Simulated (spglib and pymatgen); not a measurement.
# Pb5(IF4)2 structure problem

A powder of Pb₅(IF₄)₂ is trigonal.

Simulated powder pattern, Cu Kα, λ = 1.54184 Å (kinematic, ideal powder, no thermal factors, no anomalous dispersion; the 18 strongest lines at most, above 1 %, up to 2θ = 90°):

```tsv
2θ (°)	I/Imax (%)
23.87	18
24.46	46
24.89	25
26.01	61
26.68	25
28.24	32
29.11	78
31.03	48
32.06	36
32.19	37
34.25	17
41.63	100
45.74	20
51.60	17
53.58	53
68.37	16
75.97	17
84.91	15
```

Problem. What lattice and cell parameters give these lines?

Solution. Centring R, a = b = 4.3393 Å, c = 58.3937 Å, α = β = 90.00°, γ = 120.00°. Lines: 23.87° (0 1 -1 2), 24.46° (1 0 -1 4), 24.89° (0 1 -1 5), 26.01° (1 0 -1 7), 26.68° (0 1 -1 8), 28.24° (1 0 -1 10), 29.11° (0 1 -1 11), 31.03° (1 0 -1 13), 32.06° (0 1 -1 14), 32.19° (0 0 0 21), 34.25° (1 0 -1 16), 41.63° (1 1 -2 0), 45.74° (1 0 -1 25), 51.60° (2 0 -2 11), 53.58° (1 1 -2 21), 68.37° (1 2 -3 11), 75.97° (3 0 -3 0), 84.91° (3 0 -3 21)+(0 3 -3 21). The structure behind the pattern has space group R3m, hexagonal axes (No. 160); the lines alone need not fix it.

The structure is the DFT-relaxed one (GGA, GGA+U or r2SCAN) of Materials Project entry mp-540938. (spglib and pymatgen; tolerance 0.01 Å.)
